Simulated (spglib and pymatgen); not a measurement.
Space group Cm (No. 8); a = 21.6781 Å, b = 7.3629 Å, c = 10.8461 Å, α = γ = 90.00°, β = 119.99°

```
atom  site  symmetry       x       y       z
----  ----  --------  ------  ------  ------
Nb      2a         m  0.3823  0.5000  0.8992
Nb      2a         m  0.3808  0.0000  0.9000
Nb      2a         m  0.1750  0.5000  0.6139
Nb      2a         m  0.1756  0.0000  0.6133
Nb      2a         m  0.3193  0.5000  0.4885
Nb      2a         m  0.3172  0.0000  0.4856
Nb      4b         1  0.3703  0.2439  0.1002
Nb      4b         1  0.0749  0.2505  0.3904
Nb      4b         1  0.4298  0.2559  0.5096
Tl      2a         m  0.1244  0.5000  0.9986
Te      2a         m  0.4586  0.0000  0.3353
Te      2a         m  0.4580  0.5000  0.3314
Te      4b         1  0.2917  0.2504  0.6667
Te      2a         m  0.2617  0.0000  0.9355
Te      2a         m  0.2647  0.5000  0.9375
Te      2a         m  0.1566  0.0000  0.3392
Te      2a         m  0.1571  0.5000  0.3409
Te      2a         m  0.4539  0.0000  0.7205
Te      2a         m  0.4562  0.5000  0.7267
Te      4b         1  0.4892  0.2495  0.0635
Te      4b         1  0.0932  0.2486  0.6647
Te      4b         1  0.2926  0.2497  0.2719
```

Task: Compute the powder pattern for neutron radiation (λ = 1.5401 Å).

Result: Simulated powder pattern, neutron, λ = 1.5401 Å (kinematic, ideal powder, no thermal factors, coherent scattering alone; the 30 strongest lines at most, above 1 %, up to 2θ = 90°):

```json
[
 {"2θ (°)": "9.41", "d (Å)": "9.390", "I/Imax (%)": "33", "hkl": "(001)+(200)"},
 {"2θ (°)": "25.97", "d (Å)": "3.427", "I/Imax (%)": "11", "hkl": "(021)+(220)"},
 {"2θ (°)": "30.83", "d (Å)": "2.897", "I/Imax (%)": "34", "hkl": "(022)+(420)"},
 {"2θ (°)": "34.39", "d (Å)": "2.605", "I/Imax (%)": "35", "hkl": "(-6 0 4)+(203)"},
 {"2θ (°)": "34.41", "d (Å)": "2.604", "I/Imax (%)": "23", "hkl": "(-8 0 1)+(-8 0 3)"},
 {"2θ (°)": "35.08", "d (Å)": "2.555", "I/Imax (%)": "100", "hkl": "(-4 2 3)+(-6 2 1)"},
 {"2θ (°)": "37.68", "d (Å)": "2.384", "I/Imax (%)": "11", "hkl": "(-6 2 3)+(620)"},
 {"2θ (°)": "41.31", "d (Å)": "2.183", "I/Imax (%)": "12", "hkl": "(-4 2 4)"},
 {"2θ (°)": "41.31", "d (Å)": "2.183", "I/Imax (%)": "12", "hkl": "(422)"},
 {"2θ (°)": "41.32", "d (Å)": "2.182", "I/Imax (%)": "12", "hkl": "(-8 2 2)"},
 {"2θ (°)": "42.46", "d (Å)": "2.127", "I/Imax (%)": "9.3", "hkl": "(-2 2 4)+(223)"},
 {"2θ (°)": "42.47", "d (Å)": "2.126", "I/Imax (%)": "15", "hkl": "(621)+(-8 2 3)"},
 {"2θ (°)": "44.13", "d (Å)": "2.050", "I/Imax (%)": "10", "hkl": "(-2 0 5)+(204)"},
 {"2θ (°)": "44.16", "d (Å)": "2.049", "I/Imax (%)": "20", "hkl": "(801)+(-10 0 4)"},
 {"2θ (°)": "48.93", "d (Å)": "1.860", "I/Imax (%)": "13", "hkl": "(-6 2 5)+(423)"},
 {"2θ (°)": "49.46", "d (Å)": "1.841", "I/Imax (%)": "28", "hkl": "(040)"},
 {"2θ (°)": "51.42", "d (Å)": "1.775", "I/Imax (%)": "7.4", "hkl": "(-8 0 6)+(404)"},
 {"2θ (°)": "61.63", "d (Å)": "1.503", "I/Imax (%)": "30", "hkl": "(243)+(-6 4 4)"},
 {"2θ (°)": "61.64", "d (Å)": "1.503", "I/Imax (%)": "18", "hkl": "(-8 4 1)+(-8 4 3)"},
 {"2θ (°)": "68.42", "d (Å)": "1.370", "I/Imax (%)": "10", "hkl": "(-2 4 5)+(244)"},
 {"2θ (°)": "68.44", "d (Å)": "1.369", "I/Imax (%)": "20", "hkl": "(841)+(-10 4 4)"},
 {"2θ (°)": "74.13", "d (Å)": "1.278", "I/Imax (%)": "8.6", "hkl": "(444)+(-8 4 6)"},
 {"2θ (°)": "75.29", "d (Å)": "1.261", "I/Imax (%)": "25", "hkl": "(-6 2 8)+(027)"},
 {"2θ (°)": "75.32", "d (Å)": "1.260", "I/Imax (%)": "25", "hkl": "(10 2 3)+(-14 2 7)"},
 {"2θ (°)": "75.34", "d (Å)": "1.260", "I/Imax (%)": "25", "hkl": "(-16 2 5)+(14 2 0)"},
 {"2θ (°)": "76.53", "d (Å)": "1.243", "I/Imax (%)": "11", "hkl": "(-10 4 6)+(-12 4 1)"},
 {"2θ (°)": "80.87", "d (Å)": "1.187", "I/Imax (%)": "7.2", "hkl": "(460)+(-4 6 2)"},
 {"2θ (°)": "83.21", "d (Å)": "1.160", "I/Imax (%)": "26", "hkl": "(-6 6 1)+(-4 6 3)"},
 {"2θ (°)": "87.07", "d (Å)": "1.118", "I/Imax (%)": "12", "hkl": "(-4 6 4)+(462)"},
 {"2θ (°)": "87.84", "d (Å)": "1.110", "I/Imax (%)": "8.5", "hkl": "(661)+(-2 6 4)"}
]
```

Coordinates from mp-1220786 of the Materials Project (computed, not measured). Analysis: spglib and pymatgen, 0.01 Å.
